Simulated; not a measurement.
Species: AlCl2, charge 1, multiplicity 1. 
Coordinates optimised at B3LYP-D3(BJ)/def2-TZVP:
```xyz
3

Al     0.0000     0.0000     0.0000
Cl     0.0000     0.0000    -2.0033
Cl     0.0000     0.0000     2.0033
```
Charge +1, spin multiplicity 1.

Basis-set convergence of Hartree-Fock and CCSD(T) correlation energies (hartree) with the program. Valence correlation only, unless marked. Spin-orbit coupling is left out. Non-relativistic.

```tsv
basis	functions	E(HF)	E(corr, CCSD(T))
cc-pV(D+d)Z	69	-1160.76973	-0.35122
cc-pV(T+d)Z	117	-1160.81640	-0.47209
cc-pV(Q+d)Z	192	-1160.82537	-0.51489
```

Extrapolating the two largest sets (X = 3 and 4) as X^-3: E(corr) = (64·(-0.51489) - 27·(-0.47209))/37 = -0.5461 Eh, an estimate of the basis-set limit. The largest set recovers 94.3 % of it, the smallest 64.3 %.
